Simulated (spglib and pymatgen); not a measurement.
This cell was written in a non-standard basis with a shifted origin.

```
CELL_PARAMETERS angstrom
     15.85833    -5.53145     2.24507
      6.64895     1.92985    -5.81242
      8.84562    10.25228    -0.53637
ATOMIC_POSITIONS crystal
  Eu 0.86075 0.46086 0.58538
  Eu 0.03495 0.58446 0.83498
  Eu 0.36075 0.60886 0.58538
  Eu 0.34855 0.97966 0.07878
  Eu 0.17435 0.95086 0.82918
  Eu 0.53495 0.63766 0.83498
  Eu 0.84855 0.12766 0.07878
  Eu 0.67435 0.00406 0.82918
  I  0.03755 0.49166 0.61508
  I  0.27375 0.66236 0.36968
  I  0.35215 0.62896 0.04458
  I  0.43555 0.92616 0.29448
  I  0.13775 0.92626 0.60508
  I  0.77375 0.01276 0.36968
  I  0.85715 0.04896 0.61958
  I  0.53755 0.16506 0.61508
  I  0.45335 0.31576 0.87428
  I  0.95335 0.99096 0.87428
  I  0.85215 0.53956 0.04458
  I  0.75595 0.59756 0.78988
  I  0.57155 0.66226 0.05908
  I  0.67175 0.09686 0.04908
  I  0.63775 0.55006 0.60508
  I  0.25595 0.27276 0.78988
  I  0.35715 0.95956 0.61958
  I  0.93555 0.57576 0.29448
  I  0.17175 0.42346 0.04908
  I  0.07155 0.03846 0.05908
  Rb 0.18605 0.41716 0.32488
  Rb 0.02325 0.06556 0.33928
  Rb 0.52325 0.17136 0.33928
  Rb 0.68605 0.52296 0.32488
```

### Question
Determine the space group and list the independent atoms.

### Answer
Monoclinic, point group 2/m, Pearson symbol mP32; the primitive cell holds 32 atoms. Sites, in one of the equivalent choices of origin:

Space group P2₁/c (No. 14); a = 10.096 Å, b = 9.040 Å, c = 14.332 Å, α = 90.00°, β = 90.26°, γ = 90.00°

```json
[
 {"atom": "Rb", "site": "4e", "symmetry": "1", "x": "0.5072", "y": "0.4471", "z": "0.3314"},
 {"atom": "Eu", "site": "4e", "symmetry": "1", "x": "0.0029", "y": "0.4734", "z": "0.3197"},
 {"atom": "Eu", "site": "4e", "symmetry": "1", "x": "0.2467", "y": "0.4260", "z": "0.0061"},
 {"atom": "I", "site": "4e", "symmetry": "1", "x": "0.2270", "y": "0.1881", "z": "0.2831"},
 {"atom": "I", "site": "4e", "symmetry": "1", "x": "0.2170", "y": "0.6633", "z": "0.1829"},
 {"atom": "I", "site": "4e", "symmetry": "1", "x": "0.2125", "y": "0.0447", "z": "0.0025"},
 {"atom": "I", "site": "4e", "symmetry": "1", "x": "0.0422", "y": "0.8376", "z": "0.4013"},
 {"atom": "I", "site": "4e", "symmetry": "1", "x": "0.5376", "y": "0.3248", "z": "0.0809"}
]
```

Structure: Materials Project mp-29612, relaxed with DFT. Worked out with spglib and pymatgen to 0.01 Å.
